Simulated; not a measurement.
**Several settings converged on the (110) slab of SiC (cut from a parent of space group no. 216; 12 atoms in the cell)**

```yaml
crystal:
  lattice:
    - [4.38180, 0.00000, 0.00000]
    - [0.00000, 3.09840, 0.00000]
    - [0.00000, 0.00000, 21.74599]
  atoms:
    - { symbol: C, position: [0.25000, 0.75000, 0.32190] }
    - { symbol: C, position: [0.75000, 0.25000, 0.39314] }
    - { symbol: C, position: [0.25000, 0.75000, 0.46438] }
    - { symbol: C, position: [0.75000, 0.25000, 0.53562] }
    - { symbol: C, position: [0.25000, 0.75000, 0.60686] }
    - { symbol: C, position: [0.75000, 0.25000, 0.67810] }
    - { symbol: Si, position: [0.00000, 0.75000, 0.39314] }
    - { symbol: Si, position: [0.50000, 0.25000, 0.32190] }
    - { symbol: Si, position: [0.00000, 0.75000, 0.53562] }
    - { symbol: Si, position: [0.50000, 0.25000, 0.46438] }
    - { symbol: Si, position: [0.00000, 0.75000, 0.67810] }
    - { symbol: Si, position: [0.50000, 0.25000, 0.60686] }
```

Base method: LDA (PW92), default PAW files made with PBE (plane waves).

Base settings: basis.ecutwfc = 420 eV; kpoints.mp_grid.grid = 5 7 1; hamiltonian.xc = lda; hamiltonian.pseudopotentials = {kind: paw} (the program's default PAW files); scf.occupations.method = fermi_dirac; scf.occupations.width = 0.05 eV.

The count of work is k-points × plane waves × bands × iterations; it is no time. Core times come from one kind of shared machine, to one figure; runs under 30 s give none.

**The k-point mesh**

```csv
kpoints.mp_grid.grid,free energy less the last step's (meV/atom),largest difference of a force vector from the last step's (eV/Å),gap on the mesh (eV),count of work / last,core time / last (rough)
2 2 1,231.52,0.390,0.224,0.051,–
2 3 1,35.54,0.240,0.660,0.045,–
3 4 1,15.07,0.043,0.235,0.068,–
4 5 1,1.80,0.032,0.534,0.10,–
4 6 1,2.14,0.014,0.209,0.12,–
5 7 1,-0.09,0.006,0.471,0.14,–
6 8 1,0.31,0.005,0.216,0.23,–
7 9 1,-0.03,0.004,0.356,0.23,–
8 11 1,0.01,0.003,0.281,0.34,0.3
9 12 1,-0.01,0.003,0.225,0.40,0.3
10 14 1,-0.02,0.002,0.213,0.55,0.6
12 17 1,0.01,0.001,0.206,0.72,0.6
14 20 1,0.00,0.000,0.211,1.0,1
```

Coarsest kpoints.mp_grid.grid that holds the forces within 0.01 eV/Å of the last step, with all finer ones: 5 7 1, at 0.14 of the last step's count of work; the step before is off by 0.014 eV/Å.

Coarsest kpoints.mp_grid.grid that holds the free energy within 5 meV/atom of the last step, with all finer ones: 4 5 1, at 0.10 of the last step's count of work; the step before is off by 15 meV/atom.

The gap on the mesh jumps up and down from mesh to mesh; it is no smooth measure of convergence.

**The depth of the slab**

On a (110) slab of SiC (cut from a parent of space group no. 216; 4 atoms in the cell), and deeper slabs.

Surface energy = (E_slab − N e_bulk)/2A, with e_bulk from the bulk crystal on its finest mesh (455 k-points); errors per atom of slab and bulk, whose meshes differ, grow with N. The bulk cell stands at -7.8 GPa at this level, so the slab is strained in the plane.

The mesh stays at the base's, so the ladder's end is converged at best in this setting alone.

```csv
atoms,unrelaxed surface energy (J/m²),count of work / last,core time / last (rough)
4,3.497,0.030,–
8,4.032,0.072,–
12,4.064,0.14,–
16,4.070,0.22,0.2
20,4.070,0.35,0.3
24,4.071,0.46,0.4
32,4.073,0.82,0.7
36,4.073,1.0,1
```

Smallest size that holds the unrelaxed surface energy within 0.02 J/m² of the last step, with all finer ones: 12, at 0.14 of the last step's count of work; the step before is off by 0.041 J/m².

On the base run: the starting cell has typed, rounded lattice constants, without a prior relaxation at this level. The slab is cut from that crystal, and its faces are unrelaxed. Its lattice was rescaled by up to half a per cent. Spin polarisation is off, though cut faces can carry moments; a gap of a slab can lie between surface states. In the base run, forces exceed 1 eV/Å.

Keys are those of the program.
